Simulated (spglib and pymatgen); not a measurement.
# CeInAu in P-62m

Space group P-62m (No. 189); a = b = 7.770 Å, c = 4.267 Å, α = β = 90.00°, γ = 120.00°

| atom | site | symmetry | x | y | z |
|---|---|---|---|---|---|
| Ce | 3f | m2m | 0.0000 | 0.5851 | 0.0000 |
| In | 3g | m2m | 0.7524 | 0.7524 | 0.5000 |
| Au | 2d | -6.. | 0.3333 | 0.6667 | 0.5000 |
| Au | 1a | -62m | 0.0000 | 0.0000 | 0.0000 |

Question: Expand the sites to the full conventional cell.

Answer: 9 atoms, in fractional coordinates:

```csv
atom,x,y,z
Ce,0.0000,0.5851,0.0000
Ce,0.4149,0.4149,0.0000
Ce,0.5851,0.0000,0.0000
In,0.0000,0.2476,0.5000
In,0.2476,0.0000,0.5000
In,0.7524,0.7524,0.5000
Au,0.3333,0.6667,0.5000
Au,0.6667,0.3333,0.5000
Au,0.0000,0.0000,0.0000
```

Coordinates from mp-19718 of the Materials Project (computed, not measured). Worked out with spglib and pymatgen to 0.01 Å.
